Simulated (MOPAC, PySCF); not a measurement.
Isomers of CH5BSi. All species are isolated molecules in the gas phase. One relaxed conformer stands for each flexible species; it need not be the lowest. Strings in code marks are SMILES.

Quantity: electronic energy of isomers of CH5BSi relative to `[H]/B=C\[SiH3]`, in eV. Semi-empirical values (MOPAC) are differences of heats of formation.

Level 1: frozen-core MP2/6-31G* // B3LYP-D3(BJ)/def2-TZVP (PySCF)
Level 2: HF/STO-3G // B3LYP-D3(BJ)/def2-TZVP (PySCF)
Level 3: AM1 // B3LYP-D3(BJ)/def2-TZVP (MOPAC)
Level 4: PM3 // B3LYP-D3(BJ)/def2-TZVP (MOPAC)

```tsv
species	level 1	level 2	level 3	level 4
`B[SiH]=C`	0.56	1.02	-0.196	1.05
`C=B[SiH3]`	0.426	0.206	0.431	0.123
`CB=[SiH2]`	0.89	1.78	0.062	0.59
`B=[SiH]C`	1.26	1.96	0.074	1.31
`BC=[SiH2]`	-0.094	0.213	-0.71	0.220
`B1C[SiH2]1`	0.355	0.91	0.407	0.72
```
